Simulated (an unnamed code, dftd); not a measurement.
Species: C2H4OS, charge 0, singlet. C2H4OS (2-sulfanylacetaldehyde, SMILES SCC=O).
B3LYP-D3(BJ)/def2-TZVP minimum from the unnamed code:
```xyz
8

O     -2.1687     0.1117    -0.3477
C     -1.2028    -0.0459     0.3491
C      0.0754     0.7419     0.2119
S      1.4625    -0.3796    -0.2047
H     -1.1882    -0.8196     1.1448
H      0.3035     1.2794     1.1332
H     -0.0157     1.4517    -0.6081
H      1.6150    -0.9086     1.0208
```
Charge 0, spin multiplicity 1.

Quantity: atomisation energy (electronic, to ground-state atoms), in kJ/mol. UHF or UKS for unpaired electrons; spin-orbit terms are left out. Correlated methods leave the cores frozen. Rows without X2C or -DK are non-relativistic. CBS(X,Y): correlation extrapolated as X^-3, Hartree-Fock from the larger set. A bracket is a step between two methods taken in the basis named. Functionals run without relativity, which enters their misses. '+ core + X2C': CCSD(T) terms for core correlation (cc-pwCVTZ, 1s frozen past Ne) and scalar relativity (cc-pVTZ-DK). Where a partner has so few electrons that a lower coupled-cluster level is exact, that level stands in.

Compared with CCSD(T)/CBS(cc-pV(T+d)Z,cc-pV(Q+d)Z) + [CCSDT(Q) - CCSD(T)]/cc-pV(D+d)Z + core + X2C (unnamed code): 3071.4 kJ/mol.

Q: Rank these levels by how close they come to it, closest first: r2SCANh/def2-TZVPD (unnamed code); PBE/def2-TZVPD (unnamed code); B3LYP/def2-TZVPD (unnamed code); CAM-B3LYP-D3(BJ)/def2-TZVPD (unnamed code + dftd3); MP2/CBS(cc-pV(T+d)Z,cc-pV(Q+d)Z) (unnamed code).

A: CAM-B3LYP-D3(BJ)/def2-TZVPD (3063.7 kJ/mol, difference -7.7), r2SCANh/def2-TZVPD (3041.6 kJ/mol, difference -29.8), B3LYP/def2-TZVPD (3035.0 kJ/mol, difference -36.4), MP2/CBS(cc-pV(T+d)Z,cc-pV(Q+d)Z) (3129.2 kJ/mol, difference 57.8), PBE/def2-TZVPD (3149.0 kJ/mol, difference 77.6)
